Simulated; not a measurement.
# What SrSe4S (built on the sites of a database entry of SrSO4) distorts into, part 3 of 3

Aim: this structure of SrSe4S (built on the sites of a database entry of SrSO4) is to be tested for unstable modes, and one is followed downhill.

DFT PBE, scalar-relativistic, plane waves, norm-conserving pseudopotentials.

So far. Step 5 (Energy along the mode, all amplitudes (two of the runs …): The lowest of the steps tried is the last one, at 0.6 Å, 195 meV/atom below the parent; the bottom of the well need not coincide with a step. Step 7 (The new phase in its own primitive cell): The largest force component left is 0.64 meV/Å and the pressure is 0.001 GPa, within the tolerances set. The cell now holds 29.60 Å³/atom. The relaxed cell has a = 6.791, c = 7.701 Å (conventional setting).

The structure was built from a prototype and need not be the compound's stable phase.

## (8) Modes of the new phase, k-mesh 6×6×6, occupations fixed

A relaxed structure may still be a saddle point, so its zone-centre modes are computed. The response to a homogeneous field gives the Born charges and the dielectric tensor.

File input.yaml:

```yaml
crystal:
  lattice:
    - [-3.395397102, 3.395397102, 3.8506978117]
    - [3.395397102, -3.395397102, 3.8506978117]
    - [3.395397102, 3.395397102, -3.8506978117]
  atoms:
    - { symbol: Sr, position: [0.5, 0.5, 0.0] }
    - { symbol: S, position: [0.0, 0.0, 0.0] }
    - { symbol: Se, position: [0.7041932131, 0.0948248647, 0.1445085134] }
    - { symbol: Se, position: [0.9503163514, 0.5596846997, 0.8554914866] }
    - { symbol: Se, position: [0.9051751353, 0.0496836486, 0.6093683484] }
    - { symbol: Se, position: [0.4403153003, 0.2958067869, 0.3906316516] }
kpoints:
  mp_grid: { grid: [6, 6, 6] }
hamiltonian:
  xc: pbe
  pseudopotentials: { kind: nc }
scf:
  occupations: { method: fixed }
output:
  eigenvalues: true
phonons:
  method: dfpt
  dielectric: true
  rigid_motions: translations
```

On the command line:

```console
$ dft run input.yaml --threads 8 --pin off --max-ram 14336MiB --backend cpu --events-out ev --progress --plain --runs-dir out
```

Numbers of over 12 decimals in the logs are rounded to 6 here.

The program printed:

```text
[...]
Crystal: 6 atoms, lattice volume = 177.574 Å³
Basis set: ecut = 1170.089609 eV, 16085 PW (Γ), exchange–correlation on 144×144×144 points (8 copies of the dense FFT grid, shifted against one another)
Bands: 48, of which v1, the nominal top of the filled ones, is band 40 counted from 1 (39 counted from 0)
Symmetry: 4 space group operations
k-points: 112 of 216 (irreducible under 1 space group operation, time reversal used)
[...]
SCF iter   1: F=—  HF=-14433.242798 eV  |F-HF|=—  |Δ(HF+E_count)|=         —  Δρ=4.46e-2  dr2=9.71e0  ethr=3.10e-3  ⟨swp⟩=7.7  Hψ=21322  notcnv=0  defer=588
[...]
SCF iter  12: F=-14430.199391 eV  HF=-14430.199391 eV  |F-HF|=3.27e-11  |Δ(HF+E_count)|=  5.33e-10  Δρ=2.01e-7  dr2=5.11e-11  ethr=1.00e-12  ⟨swp⟩=21.7  Hψ=47109  notcnv=0
SCF 1 converged in 12 iterations: F = -14430.199391 eV  dr2 = 5.11e-11
NSCF: frozen V_eff on 4 k-points
DFPT response loops at Γ: preconditioner auto → none (the input reference at scf.mixing.eps_inf says where Resta's filter doesn't serve); β = 0.50; Broyden in place of MSR1
[...]
WARN: field response: the 6×6×6 k-mesh looks too coarse for the field response at k = (0.0000, 0.0000, 0.0000), direct gap 1.560 eV: take ε∞, Z* and everything formed from them as unconverged in the mesh. The response there varies over an interband length of 2.91 Å as this mesh's differences read it, which a coarse mesh reads short; the mesh's real-space period, 36.9 Å, is under 14 times that, 40.8 Å: for the points inside a basis there was no room: the run's memory limit does not hold the making of the basis; else type a denser kpoints.mp_grid, and compare
SCF converged after 12 iterations
Free energy (F): -14430.199391 eV
[...]
Internal energy: -14430.199391 eV  (E = F + TS)
E sigma→0 (E₀):  -14430.199391 eV
Fermi energy:    6.018459 eV
[...]
--- Band table (eV; the first three rows and the last of 112) ---
  k-point 0: bands = [... 36 lower, 4.9598, 5.1215, 5.9596, 5.9596, 7.5197, 8.5663, 8.5663, 8.6572, ... 4 higher]
  k-point 1: bands = [... 36 lower, 4.8188, 5.3253, 5.5280, 5.9698, 7.6978, 8.3852, 8.4986, 8.9628, ... 4 higher]
  k-point 2: bands = [... 36 lower, 4.4996, 5.4093, 5.5809, 5.7969, 7.5543, 8.4304, 8.5782, 9.1454, ... 4 higher]
  k-point 111: bands = [... 36 lower, 4.0341, 4.5508, 5.6047, 5.6047, 8.1711, 8.4255, 8.9601, 8.9601, ... 4 higher]
[...]
k mesh reduced under 1 symmetry operation, with k and −k counted as one. Each operation leaves every solved perturbation unchanged. A smaller set is not considered because the run solves the response to a homogeneous field
  ASR residual: 3.948e-4 → 0.000e0 eV/Å²; symmetrization residual: 1.747e-4 eV/Å²
  ASR residual per site (eV/Å²): 5.26e-5 1.02e-4 3.95e-4 3.95e-4 3.95e-4 3.95e-4
[...]
ε∞ (high-frequency dielectric tensor):
       10.714710    -0.000002    -0.000000
        0.000002    10.714710     0.000000
       -0.000000    -0.000000     9.046921
  ε⁰ (static dielectric tensor: ions relaxed, cell fixed):
       75.178800    -0.000002    -0.000000
        0.000002    75.178800     0.000000
       -0.000000     0.000000    45.087048
  ε⁰ − ε∞ (ionic part):
       64.464090     0.000000    -0.000000
        0.000000    64.464090     0.000000
       -0.000000     0.000000    36.040127
  softest optical mode at Γ: 45.48 cm⁻¹; the repairs (sum rule, projections) moved no ω² at Γ by more than (5.38 cm⁻¹)²
  Born effective charges Z* (e; rows j = field, columns β = displacement):
    site 0:
         2.56793    0.28459    0.00000
        -0.28459    2.56793    0.00000
         0.00000    0.00000    2.92837
    site 1:
        -1.94347   -1.03401   -0.00000
         1.03401   -1.94347   -0.00000
        -0.00000    0.00000   -0.32779
    site 2:
         2.16436   -1.41065   -1.82858
        -1.78536   -2.47659    1.74109
        -2.41677    1.98626   -0.65015
    site 3:
         2.16436   -1.41065    1.82858
        -1.78536   -2.47659   -1.74109
         2.41677   -1.98626   -0.65015
    site 4:
        -2.47659    1.78536   -1.74109
         1.41065    2.16436   -1.82858
        -1.98626   -2.41677   -0.65015
    site 5:
        -2.47659    1.78536    1.74109
         1.41065    2.16436    1.82858
         1.98626    2.41677   -0.65015
  Z* charge neutrality: 3.274e-5 e pre-enforcement
  k-mesh period / interband length: 36.9 Å / 2.91 Å = 12.68 at k = (0.0000, 0.0000, 0.0000), direct gap 1.560 eV — UNDER 14: by this measure the k-mesh is too coarse for the response
  optical modes at Γ without the LO–TO term, one row a degenerate level:
      ω (cm⁻¹)  modes    IR ((D/Å)²/amu)
         45.48      1             5.0500
         50.82      2            24.6076
         74.09      2             4.7052
        119.64      1             3.8029
        120.08      2             4.5290
        121.02      1             0.0000
        124.05      1             0.0000
        135.36      1             5.3708
        159.49      1             0.0000
        276.59      2             2.7899
        282.16      1             0.0411
  optical modes at Γ + LO–TO along q̂ = [1.0000, 0.0000, 0.0000]:
      ω (cm⁻¹)  modes    IR ((D/Å)²/amu)
         45.48      1             5.0500
         50.82      1            12.3038
[...]
optical modes at Γ + LO–TO along q̂ = [0.0000, 1.0000, 0.0000]:
      ω (cm⁻¹)  modes    IR ((D/Å)²/amu)
[...]
282.16      1             0.0411
  optical modes at Γ + LO–TO along q̂ = [0.0000, 0.0000, 1.0000]:
      ω (cm⁻¹)  modes    IR ((D/Å)²/amu)
         50.82      2            24.6076
         72.50      1             0.9867
         74.09      2             4.7052
        120.08      2             4.5290
        121.02      1             0.0000
        124.05      1             0.0000
        125.77      1             0.2212
        159.49      1             0.0000
        180.27      1            12.9778
        276.59      2             2.7899
        282.30      1             0.0792
```

It took 6.7 min on 8 threads of AMD EPYC 9R45 (Zen 5), shared host; peak memory 12 GiB.

This step gave:

```
sum-rule residual before enforcement                    : 3.95e-4 eV/Å²
miss of the charge sum rule                             : 3.27e-5 e
point group                                             : -4
highest optical mode at the zone centre (no LO-TO term) : 282.2 cm⁻¹
lowest optical zone-centre mode                         : 45.48 cm⁻¹
mean high-frequency dielectric constant                 : 10.16
largest Born charge (third of the trace)                : 2.688 e
mean static dielectric constant                         : 65.15
top of the zone-centre spectrum with the field          : 282.3 cm⁻¹
```

Patterns of degenerate modes are one choice out of their space. Modes at Γ, with each element's share of the kinetic energy:

| mode | frequency (cm⁻¹) | symmetry | Sr % | S % | Se % |
| --- | --- | --- | --- | --- | --- |
| 1 | 0.0 | acoustic | 20 | 7 | 73 |
| 2 | 0.0 | acoustic | 20 | 7 | 73 |
| 3 | 0.0 | acoustic | 20 | 7 | 73 |
| 4 | 45.5 | B | 16 | 1 | 83 |
| 5 | 50.8 | E | 18 | 4 | 78 |
| 6 | 50.8 | E | 18 | 4 | 78 |
| 7 | 74.1 | E | 38 | 1 | 61 |
| 8 | 74.1 | E | 38 | 1 | 61 |
| 9 | 119.6 | B | 35 | 3 | 62 |
| 10 | 120.1 | E | 24 | 1 | 75 |
| 11 | 120.1 | E | 24 | 1 | 75 |
| 12 | 121.0 | A | 0 | 0 | 100 |
| 13 | 124.0 | A | 0 | 0 | 100 |
| 14 | 135.4 | B | 29 | 0 | 71 |
| 15 | 159.5 | A | 0 | 0 | 100 |
| 16 | 276.6 | E | 0 | 86 | 14 |
| 17 | 276.6 | E | 0 | 86 | 14 |
| 18 | 282.2 | B | 0 | 89 | 11 |

Displacements in mode 4 (45.5 cm⁻¹), the largest set to 1:
```
Sr1  0.00  0.00  1.00
S2   0.00  0.00 -0.37
Se3  0.81 -0.85 -0.24
Se4 -0.81  0.85 -0.24
Se5  0.85  0.81 -0.24
Se6 -0.85 -0.81 -0.24
```

Displacements in mode 16 (276.6 cm⁻¹), the largest set to 1:
```
Sr1 -0.03  0.00  0.00
S2  -0.63  1.00  0.00
Se3  0.04 -0.18  0.01
Se4  0.04 -0.18 -0.01
Se5  0.10 -0.03  0.03
Se6  0.10 -0.03 -0.03
```

High-frequency dielectric tensor, which the program warns is not settled by the k meshes in reach. Tensor:

|  | x | y | z |
| --- | --- | --- | --- |
| x | 10.71 | 0 | 0 |
| y | 0 | 10.71 | 0 |
| z | 0 | 0 | 9.047 |

Static dielectric tensor, which the program warns is not settled by the k meshes in reach. Tensor:

|  | x | y | z |
| --- | --- | --- | --- |
| x | 75.18 | 0 | 0 |
| y | 0 | 75.18 | 0 |
| z | 0 | 0 | 45.09 |

Optical modes at the zone centre, without and with the macroscopic field of the longitudinal modes; each column is sorted by frequency, so a row need not hold one and the same mode. Modes with and without the field, by row:

| rank among optical modes | no field (cm⁻¹) | q along (1, 0, 0) (cm⁻¹) | q along (0, 0, 1) (cm⁻¹) |
| --- | --- | --- | --- |
| 1 | 45.5 | 45.5 | 50.8 |
| 2 | 50.8 | 50.8 | 50.8 |
| 3 | 50.8 | 70.1 | 72.5 |
| 4 | 74.1 | 74.1 | 74.1 |
| 5 | 74.1 | 108 | 74.1 |
| 6 | 119.6 | 119.6 | 120.1 |
| 7 | 120.1 | 120.1 | 120.1 |
| 8 | 120.1 | 121 | 121 |
| 9 | 121 | 124 | 124 |
| 10 | 124 | 135.4 | 125.8 |
| 11 | 135.4 | 156 | 159.5 |
| 12 | 159.5 | 159.5 | 180.3 |
| 13 | 276.6 | 276.6 | 276.6 |
| 14 | 276.6 | 280.4 | 276.6 |
| 15 | 282.2 | 282.2 | 282.3 |

Born charge (rows field, columns displacement) (e), principal values of the symmetric part by kind of site:

| atom | atoms with these values | low | middle | high | mean |
| --- | --- | --- | --- | --- | --- |
| Sr1 | 1 | 2.57 | 2.57 | 2.93 | 2.69 |
| S2 | 1 | -1.94 | -1.94 | -0.33 | -1.40 |
| Se3 | 4 | -3.65 | -1.43 | 4.12 | -0.32 |

In full for Se3:

```
 2.16 -1.41 -1.83
-1.79 -2.48  1.74
-2.42  1.99 -0.65
```

Transverse modes. Infrared lines, with heights relative to the strongest:

| position (cm⁻¹) | lines merged | relative intensity |
| --- | --- | --- |
| 46 | 1 | 21 |
| 51 | 1 | 100 |
| 74 | 1 | 19 |
| 120 | 2 | 34 |
| 121 | 1 | 0.0 |
| 124 | 1 | 0.0 |
| 135 | 1 | 22 |
| 160 | 1 | 0.0 |
| 277 | 1 | 11 |
| 282 | 1 | 0.2 |

Before it was imposed, the acoustic sum rule was missed by 3.9e-4 eV/Å² and the charge sum rule by 3.3e-5 e. Small misses are needed for a sound result but don't prove that mesh and cutoff are converged. The lowest optical mode is real, 45.5 cm⁻¹.

## (9) Outcome

```
unstable mode of the parent                                                      : q = (0, 0, 0), 129i cm⁻¹
depth at the lowest point sampled                                                : 195 meV/atom
largest atomic shift at that point                                               : 0.6 Å
space group reached (within 0.01 Å)                                              : I-4
energy gained over the parent (first relaxation, on the mesh of the frozen mode) : 441 meV/atom
volume per atom, phase reached                                                   : 29.6 Å³
gap on the k-mesh, phase reached                                                 : 1.22 eV
lowest optical zone-centre mode, phase reached                                   : 45.5 cm⁻¹
highest optical mode at the zone centre (no LO-TO term), phase reached           : 282 cm⁻¹
```

What this shows: Along this mode the structure falls into I-4, 441 meV/atom below the parent. At the parent's cell the well is 194.7 meV/atom deep on the steps tried, with its lowest point at a shift of 0.6 Å. That is the last step tried, so the steps alone don't bracket the bottom of the well. Relaxing atoms and cell changes the gain by +246.24 meV/atom against the lowest step (energies at zero smearing). The new phase has no imaginary mode at the zone centre of its cell; other wavevectors were not checked. Of the 3 patterns followed to their end from this parent, this one reaches the lowest energy. Each path keeps the symmetry of its pattern, so a lower phase may lie along a pattern not tried. With no gap, or one that is small against the smearing, the frequencies hang on the k mesh and the smearing, most of all near Kohn anomalies. In at least one run the field response is not settled by the k meshes in reach, so its dielectric tensor, Born charges and longitudinal modes are rough. A semilocal functional can close a gap that the real compound would have, so the metallic treatment may be an artefact of the level. The starting cell was built on a prototype and not taken from a measurement, so the phase need not exist.

[Logs are printed without paths, hosts, clocks, repeated set-up lines and the standing remarks that a program may print on its own settings, such as how far it seeks lower states.]

[Hosts, paths, dates, database ids (printed as entryN), source tags and the programs' standing remarks are cut or masked in the printed files.]
